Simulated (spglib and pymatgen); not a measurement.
Space group P6₃/mmc (No. 194); a = b = 6.354 Å, c = 4.848 Å, α = β = 90.00°, γ = 120.00°

```tsv
atom	site	symmetry	x	y	z
Sc	2c	-6m2	0.3333	0.6667	0.2500
Cd	6h	mm2	0.3318	0.1659	0.2500
```

Problem. Which lines does a powder of this crystal give with Ag Kα radiation (λ = 0.560885 Å)?

Solution. Simulated powder pattern, Ag Kα, λ = 0.560885 Å (kinematic, ideal powder, no thermal factors, no anomalous dispersion; the 30 strongest lines at most, above 1 %, up to 2θ = 30°):

| 2θ (°) | I/Imax (%) | hkl |
|---|---|---|
| 5.84 | 4.2 | (1 0 -1 0) |
| 8.84 | 8.7 | (1 0 -1 1) |
| 10.13 | 4.4 | (1 1 -2 0) |
| 11.70 | 24 | (2 0 -2 0) |
| 13.29 | 23 | (0002) |
| 13.46 | 100 | (2 0 -2 1) |
| 16.74 | 2.4 | (1 1 -2 2) |
| 16.87 | 3.8 | (2 1 -3 1) |
| 17.59 | 1.1 | (3 0 -3 0) |
| 17.74 | 15 | (2 0 -2 2) |
| 20.34 | 20 | (2 2 -4 0) |
| 22.11 | 1.1 | (3 0 -3 2) |
| 22.21 | 1.6 | (3 1 -4 1) |
| 23.22 | 20 | (2 0 -2 3) |
| 23.52 | 3.2 | (4 0 -4 0) |
| 24.37 | 23 | (2 2 -4 2) |
| 24.47 | 17 | (4 0 -4 1) |
| 25.39 | 1.2 | (2 1 -3 3) |
| 26.76 | 2.8 | (0004) |
| 27.11 | 4.0 | (4 0 -4 2) |
| 29.29 | 3.1 | (2 0 -2 4) |

Structure: Materials Project mp-30494, relaxed with DFT. Worked out with spglib and pymatgen to 0.01 Å.
